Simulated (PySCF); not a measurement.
Gas-phase reaction: 2 GaF + 2 SF₆ = Ga₂F₆ + 2 SF₄

Computed with PySCF and rigid-rotor harmonic-oscillator thermochemistry at 1 bar. † marks an energy on the PBE0/def2-TZVP geometry and frequencies; other levels use their own. All species are closed-shell singlets. Ga: all electrons, no relativistic terms. Ga₂F₆: computed as isolated molecules; such fragments, hydroxides, amides, oligomers or adducts are transient or little studied in the gas.

PBE0/def2-TZVP gives ΔH°(298 K) = -551 kJ.

### Question
What do PBE0/def2-SVP†, PBE0/def2-QZVP†, BLYP/def2-TZVP† give?

### Answer
PBE0/def2-SVP†: -642 kJ; PBE0/def2-QZVP†: -564 kJ; BLYP/def2-TZVP†: -615 kJ. For scale, ΔH°(298 K) is -551 kJ at this level, -566 kJ at ωB97M-V/def2-TZVP†, and runs from -767 to -504 kJ over the 18 levels computed († marks an energy on the PBE0/def2-TZVP geometry).
